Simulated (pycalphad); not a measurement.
CALPHAD calculation (pycalphad, COST 507 light-alloy database (1999)), 1 atm. The database dates from 1999; later assessments differ in places, in temperatures and in the compounds included. Kinetics are ignored, which matters at the lower temperatures.

## Al-0.23W (at.%): equilibrium cooling sequence

```csv
T (°C),phases above,phases below
864 ± 7,LIQUID,AL5W + LIQUID
696.4,AL5W + LIQUID,AL12W + LIQUID
660.4,AL12W + LIQUID,AL12W + FCC_A1
```

Changes were sought between steps of 75 K, so a narrower field can be missed.

Database names, with the compositions (at.%) that they take in these runs: AL5W: Al 83 W 17; AL12W: Al 92 W 8. FCC_A1 is fcc.
